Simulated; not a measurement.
A user runs the unnamed code on V (P-1, 2 atoms in the cell) and asks whether the run is sound. The aim is a self-consistent single point with DFT, PBE, plane waves, default PAW files.

Cell that was meant: a = 3.5870 Å, b = 3.5870 Å, c = 3.5870 Å, α = 97.44°, β = 97.44°, γ = 137.81°.

Part of the input:

Input for the unnamed code:
```yaml
  atoms:
    - { symbol: V, position: [0.78539000, 0.30849400, 0.49354200], spin: 2.0 }
    - { symbol: V, position: [-0.03539000, -0.05849400, 0.00645800], spin: 2.0 }
basis:
  ecutwfc: 210.0 eV
kpoints:
  mp_grid:
    grid: [10, 10, 7]
```

Log, with long lists cut:

```
   [... lines left out ...]
Symmetry: 2 space group operations
Space group: P-1 (ITA 2), of the structure as read, at distance tolerance 3.1e-5 Å
Magnetic group: BNS 2.4 (UNI 4), of the structure as read, at distance tolerance 3.1e-5 Å
k-points: 352 of 700
Initial density: superposition of atomic densities (chi_scale 0.1, normalization cell)
Starting moments: Σ|m| = 4 μB on 2 of 2 sites
Initial wavefunctions: pseudopotential atomic-orbital guess
Eigensolver: davidson
Functional: x = pbe(κ = 0.804, μ = 0.2195149727645171), c = pbe(β = 0.06672455060314922)
SCF iter   1: F=—  HF=-5816.761674 eV  |F-HF|=—  |Δ(HF+E_count)|=         —  Δρ=1.95e-1 (↑1.95e-1 ↓7.84e-2)  dr2=4.55e0  dr2_m=4.23e0  M=0.456 μB ∫|m|=0.526 μB  β_m=0.30  ethr=3.10e-3  ⟨swp⟩=3.0  Hψ=44910  notcnv=0
Mixer restart at iter 1: flushing history
all-band conjugate gradients solve this SCF's bands
preconditioner: auto → none
   [... lines left out ...]
SCF iter  12: F=—  HF=-5813.506964 eV  |F-HF|=—  |Δ(HF+E_count)|=  7.50e-10  Δρ=7.87e-7 (↑7.87e-7 ↓7.30e-7)  dr2=8.54e-11  dr2_m=1.27e-10  M=0.000 μB ∫|m|=0.000 μB  β_m=0.93  ethr=7.81e-12  ⟨swp⟩=2.2  Hψ=20158  notcnv=0  defer=747
SCF iter  13: F=-5813.506964 eV  HF=-5813.506964 eV  |F-HF|=9.09e-13  |Δ(HF+E_count)|=  3.37e-10  Δρ=2.44e-7 (↑2.13e-7 ↓2.44e-7)  dr2=1.89e-11  dr2_m=8.44e-12  M=-0.000 μB ∫|m|=0.000 μB  ethr=1.00e-12  ⟨swp⟩=4.9  Hψ=47091  notcnv=0
SCF 1 converged in 13 iterations: F = -5813.506964 eV  dr2 = 1.89e-11
WARN: the starting moments were not kept: the SCF closed with an absolute magnetisation of 7.3e-6 μB, where they sum to 4 μB in size (2 sites) …
   [... lines left out ...]
Absolute magnetization: 0.0000 μB (∫|ρ↑−ρ↓|, with the PAW one-centre terms)
Free energy (F): -5813.506964 eV
Fermi energy:    15.343544 eV
   [... lines left out ...]
  atom   2  V     -0.22619945    -0.00205009     0.37899409
--- Stress (GPa, compression-positive) ---
      -19.883971      -0.610534       1.760306
       -0.610534      -4.911618      -3.464381
        1.760305      -3.464381      -4.825664
  P = ⅓ Tr σ = -9.8738 GPa (-98.738 kbar)
  The stress holds the Pulay correction. Without it, at fixed plane waves, as pw.x and ABINIT print it: P = -257.2675 GPa
```

### Question
Is this run sound? If not, what is wrong?

### Answer
The run is not sound. The fault is a basis or grid far too coarse for these potentials. Far below the cutoff that the potentials were made for, the basis cannot represent the orbitals near the nuclei, and energies, forces and above all the stress go wrong. To fix it, restore the cutoff that the potentials need and check convergence. The run converged in 13 iterations without an error; against the sound input the free energy goes up by 5.12 eV/atom, the pressure goes from -2.25 to -9.87 GPa and the largest force goes from 1.144 to 0.441 eV/Å. At a fixed set of plane waves, without the program's Pulay estimate, the pressure is -257.27 GPa against -2.33 GPa.

An input that runs soundly differs in these lines (not the only fix; some lines may just follow from the change or write a value another way):
```diff
-basis:
-  ecutwfc: 210.0 eV
```

With that input, the run converged in 14 iterations: free energy E − TS (on the zero of these files) -5823.7387 eV; Fermi level (on the code's own zero) 15.50 eV; pressure -2.25 GPa; largest force (vector length) 1.144 eV/Å; size of the cell's spin moment 0.00 μB (DFT, PBE, plane waves, default PAW files).

On the sound input: the starting cell was generated: these elements placed on a structure prototype, without a prior relaxation; it need not be a known phase or ordering of this composition. Its atoms were displaced at random. The starting moments vanished: the run ended non-magnetic, which need not be the lowest state. The program warned that a starting moment was not kept. Forces in this geometry exceed 1 eV/Å. The unnamed code's pressure includes its estimate of the finite-basis (Pulay) stress.
